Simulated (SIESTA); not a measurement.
SIESTA 5.4.2, DFT, PBE, numerical atomic orbitals DZP, PseudoDojo PBE standard norm-conserving (rewritten from UPF to PSML): SiRu, atoms displaced (from the phase in space group 198, mp-189) (Si4Ru4), 8 atoms. Basis and mesh were picked for this test and aren't claimed converged.

```
Quantity                                               Result
----------------------------  -------------------------------
cell                          4.71, 4.71, 4.71 Å; 90, 90, 90°
distance to the nearest atom                   2.34 to 2.39 Å
task                                                      scf
k mesh                                                  4×4×4
PAO.BasisSize                                             DZP
PAO.EnergyShift                                       0.01 Ry
MeshCutoff                                             300 Ry
ElectronicTemperature                                   300 K
MaxSCFIterations                                          200
SCF.DM.Tolerance                                       0.0001
Diag.ParallelOverK                                       true
SolutionMethod                               diagon (default)
Diag.Algorithm                   Divide-and-Conquer (default)
SCF.H.Tolerance                            0.001 eV (default)
k-points                                                   44
basis orbitals                                            128
electrons                                                  80
real-space mesh                                      50×50×50
```

Settings of this run: SCF.Mixer.Method = Pulay, SCF.Mixer.Weight = 0.01, SCF.Mixer.History = 6, SCF.Mix = Hamiltonian, SCF.Mixer.Restart = 0, SCF.Mix.First = true, SCF.Mixer.Variant = stable; 2 ranks.

| iteration | FreeEng (eV) | dDmax | dHmax (eV) |
|---|---|---|---|
| 1 | -11429.977813 | 0.819358 | 15.764151 |
| 2 | -11432.563155 | 0.021729 | 15.165250 |
| 3 | -11463.277750 | 0.471127 | 0.842346 |
| 4 | -11463.187646 | 0.034659 | 1.659280 |
| 5 | -11463.543792 | 0.066342 | 0.834050 |
| 6 | -11463.541576 | 0.001004 | 0.861400 |
| 7 | -11463.593405 | 0.026174 | 0.360852 |
| 8 | -11463.582288 | 0.017935 | 0.462144 |
| 9 | -11463.609270 | 0.012800 | 0.045531 |
| 10 | -11463.608837 | 0.003771 | 0.082629 |
| 11 | -11463.610023 | 0.001935 | 0.018858 |
| 12 | -11463.610032 | 0.000131 | 0.019157 |
| 13 | -11463.610065 | 0.000636 | 0.007954 |
| 14 | -11463.610066 | 0.000028 | 0.007423 |
| 15 | -11463.610065 | 0.000390 | 0.006084 |
| 16 | -11463.610065 | 0.000042 | 0.006232 |
| 17 | -11463.610068 | 0.000204 | 0.004943 |
| 18 | -11463.610068 | 0.000018 | 0.004745 |
| 19 | -11463.610069 | 0.000097 | 0.004920 |
| 20 | -11463.610069 | 0.000027 | 0.004779 |
| 21 | -11463.610071 | 0.000071 | 0.002151 |
| 22 | -11463.610071 | 0.000017 | 0.002198 |
| 23 | -11463.610072 | 0.000039 | 0.002829 |
| 24 | -11463.610072 | 0.000044 | 0.002735 |
| 25 | -11463.610073 | 0.000102 | 0.001943 |
| 26 | -11463.610073 | 0.000011 | 0.001706 |
| 27 | -11463.610073 | 0.000024 | 0.000926 |

It converged after 27 SCF iterations.

Problem. Which change of one setting makes this cycle converge in far fewer steps?

Solution. This is not unique; one that fits is SCF.Mixer.Weight = 0.25 (12 SCF iterations) or SCF.Mixer.Weight = 0.15 (12 SCF iterations) or SCF.Mixer.Weight = 0.05 (14 SCF iterations) or SCF.Mixer.Weight = 0.8 (15 SCF iterations), all else kept. The first change moves the result by: energy under 0.001 meV/atom, forces (largest component) 0.17 meV/Å, pressure under 0.001 GPa. Counts are of single runs.
